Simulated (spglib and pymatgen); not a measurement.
This cell was written in a non-standard basis with a shifted origin.

```
La(Tl3Te2)3
1.0
    1.06404    -9.45369    12.61404
    7.48240    -5.23727    -1.67757
   -3.70883    11.57097    -3.96813
La Te Tl
1 6 9
Cartesian
  0.84710  -1.92664   5.43448
  2.26126  -4.24519   7.26093
  3.54144  -1.66419   3.68151
  4.60349  -1.74940  -1.15936
  3.50907   2.11253  -2.26328
  5.63516  -7.42637   5.50989
 -0.56706   0.39191   3.60803
  2.96424  -5.23351   4.26035
 -0.10996   7.52292  -3.08263
 -1.27004   1.38022   6.60862
 -1.00731   3.85884   3.45042
 -2.96871   9.64845  -2.63057
 -0.31156   1.53716   0.23910
  3.16584   0.75225   0.93862
  6.01076  -9.84281   8.25278
  0.94172   4.06324  -1.98418
```

Find the space group, the conventional cell and the occupied Wyckoff positions.

Tetragonal, point group 4/m, Pearson symbol tI32; the primitive cell holds 16 atoms. Sites, in one of the equivalent choices of origin:

Space group I4/m (No. 87); a = 9.039 Å, b = 9.039 Å, c = 13.473 Å, α = 90.00°, β = 90.00°, γ = 90.00°

```json
[
 {"atom": "La", "site": "2a", "symmetry": "4/m..", "x": "0.0000", "y": "0.0000", "z": "0.0000"},
 {"atom": "Tl", "site": "16i", "symmetry": "1", "x": "0.1515", "y": "0.3559", "z": "0.1587"},
 {"atom": "Tl", "site": "2b", "symmetry": "4/m..", "x": "0.0000", "y": "0.0000", "z": "0.5000"},
 {"atom": "Te", "site": "8h", "symmetry": "m..", "x": "0.3281", "y": "0.1532", "z": "0.0000"},
 {"atom": "Te", "site": "4e", "symmetry": "4..", "x": "0.0000", "y": "0.0000", "z": "0.2394"}
]
```

Coordinates from mp-1223306 of the Materials Project (computed, not measured). By spglib and pymatgen, symprec 0.01 Å.
